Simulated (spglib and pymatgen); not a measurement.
# Ho(SiPd)$_{2}$: a form to analyse

```
CELL_PARAMETERS angstrom
     -2.05855     2.05855     4.96479
      2.05855    -2.05855     4.96479
      2.05855     2.05855    -4.96479
ATOMIC_POSITIONS crystal
  Ho 0.00000 0.00000 0.00000
  Si 0.61600 0.61600 0.00000
  Si 0.38400 0.38400 0.00000
  Pd 0.25000 0.75000 0.50000
  Pd 0.75000 0.25000 0.50000
```

Q: Give the reciprocal lattice vectors (with 2π) and the volume of the Brillouin zone.

A: rows in 1/Å:
```
0.0000  1.5261  0.6328
1.5261  0.0000  0.6328
1.5261  1.5261  0.0000
```

Zone volume 2.948 Å⁻³.

Q: How many irreducible k-points remain of a Γ-centred 11×11×11 mesh, with time reversal?

A: 126 of 1331.

Coordinates from mp-4148 of the Materials Project (computed, not measured). (spglib and pymatgen; tolerance 0.01 Å.)
